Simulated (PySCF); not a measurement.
Gas-phase reaction: 2 Ge₃H₈ + C₃H₆ (propylene) = 6 GeH₃ + C₃H₄ (propyne)

Method: PySCF energies plus ideal-gas RRHO corrections (1 bar). † marks an energy on the PBE0/def2-TZVP geometry and frequencies; other levels use their own. 6-31G* has spherical d functions here. Open shells (unrestricted): GeH₃ (multiplicity 2); the rest are closed-shell singlets. B3LYP is the form with VWN-RPA correlation. Ge: all electrons, no relativistic terms. GeH₃: computed as isolated molecules; such fragments, hydroxides, amides, oligomers or adducts are transient or little studied in the gas. The harmonic model lacks anharmonicity and excited electronic states, which grow with temperature; levels with a mode under 35 cm⁻¹ are left out. Internal rotation in Ge₃H₈, C₃H₆ (propylene) is treated as a harmonic vibration of one conformer, which makes the entropy rough.

ΔH° and ΔS° at 298 K: B3LYP/6-31G* 1014 kJ, 584 J/K; HF/def2-TZVP† 772 kJ, 587 J/K; M06-2X/def2-TZVP† 980 kJ, 587 J/K.

**Question.** With the heat capacities included, give log10 K (1 bar) at 800, 1000, 1400, 1600, 2000 K from B3LYP/6-31G*, HF/def2-TZVP†, M06-2X/def2-TZVP†.

**Answer.** 
```
T (K)  B3LYP/6-31G*  HF/def2-TZVP†  M06-2X/def2-TZVP†
-----  ------------  -------------  -----------------
800           -36.2          -20.2              -33.7
1000          -23.2          -10.4              -21.2
1400           -8.6            0.6               -7.2
1600           -4.1            3.9               -2.8
2000            2.0            8.5                3.1
```
